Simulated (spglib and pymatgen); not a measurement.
Space group P-1 (No. 2); a = 7.267 Å, b = 9.626 Å, c = 10.281 Å, α = 103.51°, β = 90.44°, γ = 109.14°

| atom | site | symmetry | x | y | z |
|---|---|---|---|---|---|
| Tl | 2i | 1 | 0.7717 | 0.2439 | 0.0649 |
| Mo | 2i | 1 | 0.2239 | 0.1456 | 0.7901 |
| Mo | 2i | 1 | 0.3655 | 0.6265 | 0.4042 |
| Cl | 2i | 1 | 0.1046 | 0.3962 | 0.3445 |
| Cl | 2i | 1 | 0.4239 | 0.5972 | 0.1692 |
| Cl | 2i | 1 | 0.2510 | 0.1578 | 0.0225 |
| Cl | 2i | 1 | 0.2905 | 0.1982 | 0.5622 |
| Cl | 2i | 1 | 0.5878 | 0.4026 | 0.3734 |
| Cl | 2i | 1 | 0.0869 | 0.3453 | 0.8437 |
| Cl | 2i | 1 | 0.4604 | 0.0186 | 0.7679 |
| O | 2i | 1 | 0.2504 | 0.7553 | 0.4341 |
| O | 2i | 1 | 0.9822 | 0.0043 | 0.2700 |

### Question
List all atoms of the conventional cell.

### Answer
24 atoms, in fractional coordinates:

```csv
atom,x,y,z
Tl,0.2283,0.7561,0.9351
Tl,0.7717,0.2439,0.0649
Mo,0.2239,0.1456,0.7901
Mo,0.7761,0.8544,0.2099
Mo,0.3655,0.6265,0.4042
Mo,0.6345,0.3735,0.5958
Cl,0.1046,0.3962,0.3445
Cl,0.8954,0.6038,0.6555
Cl,0.4239,0.5972,0.1692
Cl,0.5761,0.4028,0.8308
Cl,0.2510,0.1578,0.0225
Cl,0.7490,0.8422,0.9775
Cl,0.2905,0.1982,0.5622
Cl,0.7095,0.8018,0.4378
Cl,0.4122,0.5974,0.6266
Cl,0.5878,0.4026,0.3734
Cl,0.0869,0.3453,0.8437
Cl,0.9131,0.6547,0.1563
Cl,0.4604,0.0186,0.7679
Cl,0.5396,0.9814,0.2321
O,0.2504,0.7553,0.4341
O,0.7496,0.2447,0.5659
O,0.0178,0.9957,0.7300
O,0.9822,0.0043,0.2700
```

Coordinates from mp-559041 of the Materials Project (computed, not measured). (spglib and pymatgen; tolerance 0.01 Å.)
